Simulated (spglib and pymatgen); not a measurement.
Y(GeRh)₂: one structure

The cell below is in an arbitrary setting: basis, origin, orientation and order of atoms are not standard.

```
CELL_PARAMETERS angstrom
     -3.27031     1.91252     4.40998
      2.01984    -3.48467    -0.82320
      4.58901    -0.63387     3.67797
ATOMIC_POSITIONS crystal
  Ge 0.14570 0.95862 0.70249
  Ge 0.38966 0.44654 0.21457
  Rh 0.01768 0.20258 0.95853
  Rh 0.51768 0.20258 0.95853
  Y  0.76768 0.20258 0.45853
```

Determine the space group and list the independent atoms.

Tetragonal, point group 4/mmm, Pearson symbol tI10; the primitive cell holds 5 atoms. Sites, in one of the equivalent choices of origin:

Space group I4/mmm (No. 139); a = b = 4.1110 Å, c = 10.3030 Å, α = β = γ = 90.00°

```tsv
atom	site	symmetry	x	y	z
Y	2a	4/mmm	0.0000	0.0000	0.0000
Ge	4e	4mm	0.0000	0.0000	0.3780
Rh	4d	-4m2	0.0000	0.5000	0.2500
```

Structure: Materials Project mp-4889, relaxed with DFT. Worked out with spglib and pymatgen to 0.01 Å.
